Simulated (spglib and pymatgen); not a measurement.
Space group Fd-3m, origin choice 1 (No. 227); a = 10.345 Å, b = 10.345 Å, c = 10.345 Å, α = 90.00°, β = 90.00°, γ = 90.00°

```csv
atom,site,symmetry,x,y,z
Fe,16d,.-3m,0.6250,0.6250,0.6250
F,48f,2.mm,0.0000,0.0000,0.3136
```

With the formal charges Fe +3, F -1, give the electrostatic site potentials and the Ewald energy per formula unit.

Ewald energy -65.78 eV per FeF3 (-6346 kJ/mol). Potentials: Fe (16d) -29.06 V, F (48f) 14.79 V (zero of potential: the cell average). This is the point-charge term alone, without repulsion, polarisation or covalency.

Structure: Materials Project mp-559450, relaxed with DFT. Worked out with spglib and pymatgen to 0.01 Å.
